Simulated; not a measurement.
# CdBrCl: complex band structure

Aim: relax a made-up compound, CdBrCl, and see how good a tunnel barrier it would be. It is built by putting Br for F, Cd for Sr in the SrClF structure of space group P4/nmm, with the volume rescaled by atomic radii. The parent structure comes from the Materials Project.

Method: LDA DFT, plane waves, PAW files, in the first sound run; inputs show where later runs differ.

Report form: the programs' logs are mostly left out.

The structure was built from a prototype and need not be the compound's stable phase.

## 1. Set-up

It takes space group P4/nmm (No. 129, tetragonal). Conventional cell: a = 4.086 Å, b = 4.086 Å, c = 6.902 Å, α = 90.00°, β = 90.00°, γ = 90.00°. Nearest to Cd lie 4 Br at 2.47 Å and 5 Cl at 3.07 to 3.08 Å. Nearest to Cl lie 5 Cd at 3.07 to 3.08 Å. Nearest to Br lie 4 Cd at 2.47 Å. It derives from SrClF. Br for F, Cd for Sr in the SrClF structure of space group P4/nmm. Farther neighbours and most contacts between anions are not listed.

## 2. Relaxing the new crystal

The substituted atoms don't fit the parent's cell, so cell and atoms relax together. A small smearing keeps the run stable in case the gap closes on the way.

input.yaml reads:

```yaml
crystal:
  lattice:
    - [4.0855117213, 0.0, 0.0]
    - [0.0, 4.0855117213, 0.0]
    - [0.0, 0.0, 6.9020830593]
  atoms:
    - { symbol: Cd, position: [0.0, 0.5, 0.79949823] }
    - { symbol: Cd, position: [0.5, 0.0, 0.20050177] }
    - { symbol: Cl, position: [0.5, 0.0, 0.64490334] }
    - { symbol: Cl, position: [0.0, 0.5, 0.35509666] }
    - { symbol: Br, position: [0.5, 0.5, 0.0] }
    - { symbol: Br, position: [0.0, 0.0, 0.0] }
kpoints:
  mp_grid: { grid: [6, 6, 4] }
scf:
  occupations: { method: gaussian, width: 0.03 }
hamiltonian:
  xc: lda
output:
  forces: true
  stress: true
relax:
  f_tol: 0.02
  max_steps: 60
  cell: {}
```

Started as:

```
$ dft run input.yaml --threads 2 --pin off --max-ram 4096MiB --backend cpu --events-out ev --progress --plain --runs-dir out
```

Run time: 50 s. Hardware: 2 threads of Arm Neoverse V2, shared host; peak memory 0.46 GiB; 98 s of CPU time.

Step by step:

```
step  energy less that of the first step (eV)  largest force component (eV/Å)  pressure (GPa)  volume (Å³)
   1                                   0.0000                          4.5840           27.00       115.21
   2                                  -2.7000                          2.0698            8.51       127.34
   3                                  -4.2169                          0.3282            4.98       130.02
   4                                  -4.6287                          0.6920            2.94       137.55
   5                                  -4.6904                          0.6862           -2.45       146.86
   6                                  -4.7731                          0.0421            0.68       140.52
   7                                  -4.7774                          0.0056            0.06       142.13
   8                                  -4.7774                          0.0011            0.00       142.32
  9*                                  -4.8602                          0.0030            1.07       142.32
  10                                  -4.8904                          0.0390            0.39       144.81
  11                                  -4.8963                          0.0187            0.05       146.29
  12                                  -4.8965                          0.0043            0.00       146.47
 13*                                  -4.8970                          0.0043           -0.01       146.47
```

Relaxation steps marked * repeat the geometry before them on a plane-wave basis chosen anew for their cell, so energy and pressure can jump there.

Forces are held to the 16 operations that the run works with; a distortion that breaks them can't arise in this run.

```
     cell as run  before  after   change
           a (Å)   4.086  4.947  +21.1 %
           b (Å)   4.086  4.947  +21.1 %
           c (Å)   6.902  5.985  -13.3 %
volume (Å³/atom)   19.20  24.41  +27.1 %
```

The atoms that moved most (Å, as changes of fractional coordinates times the final cell):

```
atom     dx     dy      dz  length
 Cl4  0.000  0.000   0.261   0.261
 Cl3  0.000  0.000  -0.261   0.261
 Cd1  0.000  0.000  -0.061   0.061
 Cd2  0.000  0.000   0.061   0.061
```

Numbers from this step:

```
free energy  : -23716.1890 eV
Fermi energy : 6.116 eV
pressure     : -0.009369 GPa
```

The largest force component on a free atom ends at 0.0043 eV/Å.

## 3. The bulk crystal and its band edges

The energy window and the wavevectors of the next steps follow from the band edges, so these are searched first, off the mesh as well.

input.yaml reads:

```yaml
crystal:
  lattice:
    - [4.9468549291, 0.0, 0.0]
    - [0.0, 4.9468549291, 0.0]
    - [0.0, 0.0, 5.9851661647]
  atoms:
    - { symbol: Cd, position: [0.0, 0.5, 0.7892506121] }
    - { symbol: Cd, position: [0.5, 0.0, 0.2107493879] }
    - { symbol: Cl, position: [0.5, 0.0, 0.6013158316] }
    - { symbol: Cl, position: [0.0, 0.5, 0.3986841684] }
    - { symbol: Br, position: [0.5, 0.5, 0.0] }
    - { symbol: Br, position: [0.0, 0.0, 0.0] }
kpoints:
  mp_grid: { grid: [6, 6, 4] }
  band_path: { path: [VBM, CBM], npoints: 30 }
scf:
  occupations: { method: fixed }
hamiltonian:
  xc: lda
output:
  eigenvalues: true
  write_potential: true
  write_density: true
  volumetric_format: npy
```

Run time: 21 s. Hardware: 2 threads; peak memory 0.44 GiB.

This step gave:

* Fermi energy: 5.492 eV
* gap on the k-mesh: 1.247 eV
* gap on path: 1.239 eV, by band count; negative where bands overlap
* direct gap on path: 1.534 eV
* edge places on path: 0, 0.5333 1/A along the path

The electronic bands at the labelled points (eV, zero at the Fermi level (highest filled level under fixed occupations); v1 is the highest filled band, c1 the lowest empty one):

```
  point     v4     v3     v2     v1    c1    c2    c3    c4
    VBM  -1.02  -0.98  -0.64   0.01  3.59  3.70  5.85  7.17
halfway  -1.04  -0.78  -0.75  -0.10  2.36  2.40  5.38  6.10
    CBM  -0.99  -0.94  -0.29  -0.29  1.25  1.81  5.61  5.61
```

The searched edges give 1.24 eV, against 1.25 eV on the mesh.

## 4. Complex bands, plane (001), k-mesh 6×6×4

This step: LDA DFT, plane waves, PAW files; complex bands by layer matching along the plane's normal.

The same crystal is laid in a cell whose first two vectors span the (001) plane (indices of the standard conventional cell, whose axes can be ordered otherwise than in the bulk input). At fixed energy and wavevector in the plane the solver finds all kz, real and complex. A few wavevectors are listed, (0, 0), (0.2969, 0.2969) and (0.5, 0) in units of the plane's reciprocal vectors; the slowest state needn't be among them.

input.yaml reads:

```yaml
crystal:
  lattice:
    - [4.946854929, 0.0, 0.0]
    - [0.0, 4.946854929, 0.0]
    - [0.0, 0.0, 5.985166165]
  atoms:
    - { symbol: Cd, position: [0.0, 0.5, 0.7892506121] }
    - { symbol: Cd, position: [0.5, 0.0, 0.2107493879] }
    - { symbol: Cl, position: [0.5, 0.0, 0.6013158316] }
    - { symbol: Cl, position: [0.0, 0.5, 0.3986841684] }
    - { symbol: Br, position: [0.5, 0.5, 0.0] }
    - { symbol: Br, position: [0.0, 0.0, 0.0] }
kpoints:
  mp_grid: { grid: [6, 6, 4] }
scf:
  occupations: { method: fixed }
hamiltonian:
  xc: lda
output:
  eigenvalues: true
  transmission:
    leads: [[0, 0]]
    kpoints: [[0.0, 0.0], [0.2969, 0.2969], [0.5, 0.0]]
    e_range: [-1.0, 2.24]
    de: 0.05
```

Elapsed: 80 s, on 2 threads; peak memory 0.7 GiB.

Numbers from this step:

```yaml
level_to_which_the_leads_are_filled: 0.6235 eV from the Fermi level
decay_constant_at_the_filling_level_zone_centre: 0.2382 Å⁻¹
decay_constant_at_the_filling_level_slowest_listed_point: 0.2382 Å⁻¹
```

K parallel (0, 0); values up to 1.5 1/Å, a degenerate pair printed once or twice; energies at which all values exceed this have no row. Table of Im kz of the slowest decaying states by energy, zero at the highest filled level on the SCF mesh:

```
energy (eV)  decay 1 (Å⁻¹)  decay 2 (Å⁻¹)  decay 3 (Å⁻¹)  decay 4 (Å⁻¹)
      -1.00          0.249          0.360          0.510           1.44
      -0.85         0.0919          0.138          0.264          0.356
      -0.75          0.132          0.172          0.259          0.351
      -0.60          0.172          0.203          0.225          0.344
      -0.50          0.170          0.192          0.212          0.337
      -0.35          0.193          0.216          0.326          0.667
      -0.25          0.170          0.229          0.316          0.676
      -0.10          0.247          0.282          0.298          0.688
       0.00          0.265          0.278          0.323          0.694
       0.15          0.267          0.367          0.701           1.44
       0.30          0.260          0.401          0.706           1.39
       0.40          0.254          0.419          0.709           1.35
       0.55          0.243          0.443          0.711           1.30
       0.65          0.233          0.457          0.713           1.27
       0.80          0.216          0.475          0.713           1.22
       0.90          0.202          0.486          0.713           1.19
       1.05          0.152          0.198          0.500          0.712
       1.20         0.0723          0.191          0.512          0.711
       1.30          0.181          0.519          0.709           1.08
       1.45          0.159          0.528          0.706           1.05
       1.55          0.140          0.533          0.704           1.03
       1.70         0.0954          0.540          0.700          1.000
       1.80         0.0342          0.545          0.697          0.980
       1.95          0.550          0.693          0.953              -
       2.05          0.523          0.582          0.689          0.935
       2.20          0.509          0.603          0.683          0.910
```

K parallel (0.2969, 0.2969); values up to 1.5 1/Å, a degenerate pair printed once or twice; energies at which all values exceed this have no row. Im kz of the slowest decaying states against energy, zero at the highest filled level on the SCF mesh:

```
energy (eV)  decay 1 (Å⁻¹)  decay 2 (Å⁻¹)  decay 3 (Å⁻¹)  decay 4 (Å⁻¹)
     -1.000          0.119          0.162          0.578          0.667
     -0.800          0.114          0.385          0.482          0.667
     -0.600          0.125          0.258          0.580          0.621
     -0.400         0.0645          0.212          0.361          0.639
     -0.200          0.258          0.401          0.664           1.29
      0.000          0.289          0.425          0.681           1.28
      0.200          0.313          0.313          0.442          0.692
      0.400          0.331          0.438          0.452          0.700
      0.600          0.344          0.459          0.530          0.705
      0.800          0.355          0.462          0.604          0.707
      1.000          0.363          0.463          0.668          0.709
      1.200          0.369          0.461          0.709          0.723
      1.400          0.372          0.456          0.708          0.772
      1.600          0.373          0.450          0.707          0.816
      1.800          0.372          0.441          0.706          0.859
      2.000          0.369          0.430          0.703          0.901
      2.200          0.363          0.417          0.700          0.945
```

K parallel (0.5, 0); values up to 1.5 1/Å, a degenerate pair printed once or twice; energies at which all values exceed this have no row. The Im kz of the slowest decaying states by energy, zero at the highest filled level on the SCF mesh:

```
energy (eV)  decay 1 (Å⁻¹)  decay 2 (Å⁻¹)  decay 3 (Å⁻¹)  decay 4 (Å⁻¹)
      -1.00         0.0310          0.293           1.15           1.35
      -0.85          0.314           1.14           1.34              -
      -0.75          0.325           1.13           1.34              -
      -0.60          0.116          0.338           1.12           1.33
      -0.50          0.198          0.344           1.11           1.33
      -0.35          0.150          0.270          0.349           1.10
      -0.25          0.237          0.304          0.347           1.09
      -0.10          0.334          0.345           1.07           1.31
       0.00          0.356          0.367           1.06           1.30
       0.15          0.383          0.396           1.05           1.30
       0.30          0.405          0.419           1.03           1.29
       0.40          0.418          0.432           1.02           1.28
       0.55          0.436          0.450           1.01           1.27
       0.65          0.447          0.461          0.997           1.27
       0.80          0.461          0.474          0.980           1.26
       0.90          0.469          0.482          0.969           1.25
       1.05          0.481          0.493          0.951           1.25
       1.20          0.492          0.502          0.932           1.24
       1.30          0.499          0.507          0.920           1.23
       1.45          0.508          0.514          0.899           1.22
       1.55          0.514          0.518          0.885           1.21
       1.70          0.522          0.522          0.863           1.20
       1.80          0.525          0.528          0.848           1.20
       1.95          0.528          0.535          0.823           1.19
       2.05          0.530          0.540          0.806           1.18
       2.20          0.531          0.541          0.554          0.777
```

At the listed wavevectors the last open channel is at +0.00 eV and the next at +1.25 eV on the grid. At +0.60 eV, the grid energy nearest the filling level (the middle of the gap on the SCF mesh), the slowest state at the listed wavevectors decays with κ = 0.238 Å⁻¹, its amplitude falling by e over 4.2 Å. Through 1 nm of this crystal that state's transmission falls by exp(−2 × 0.238 Å⁻¹ × 10 Å) = 0.0085.

## 5. Decay over the two-dimensional zone

The listed points could miss the slowest state, so one energy near mid-gap is solved on a mesh of 12×12.

Changes to input.yaml since step 4:

```diff
@@ -20,6 +20,2 @@
   eigenvalues: true
-  transmission:
-    leads: [[0, 0]]
-    kpoints: [[0.0, 0.0], [0.2969, 0.2969], [0.5, 0.0]]
-    e_range: [-1.0, 2.24]
-    de: 0.05
+  transmission: { leads: [[0, 0]], kmesh: [12, 12], e_range: [0.62, 0.63], de: 0.05 }
```

It took 48 s on 2 threads; peak memory 0.76 GiB.

Numbers from this step:

```yaml
least_decay_constant_on_the_mesh: 0.2363 Å⁻¹
```

Slowest decay constant (1/Å; 0 where a channel is open) over k1 and k2. At 0.6200 eV from the Fermi level.

Ten even steps from '0' (0.236) to '9' (0.443):
```
346678887664
565566766556
965556765556
976555555567
986653335668
987753035778
986653335668
976555555567
965556765556
565566766556
346678887664
335999999953
```
Columns: k1 (b1) from -0.5 to 0.417; rows upwards: k2 (b2) from -0.5 to 0.417.

The least value on the mesh is 0.236 Å⁻¹ at +0.62 eV. At that energy the listed points give about 0.236 Å⁻¹ by interpolation, so the mesh holds no clearly slower state.

[end of part 1 of 2]

[Logs are printed without paths, hosts, clocks, repeated set-up lines and the standing remarks that a program may print on its own settings, such as how far it seeks lower states.]

[Hosts, paths, dates, database ids (printed as entryN), source tags and the programs' standing remarks are cut or masked in the printed files.]
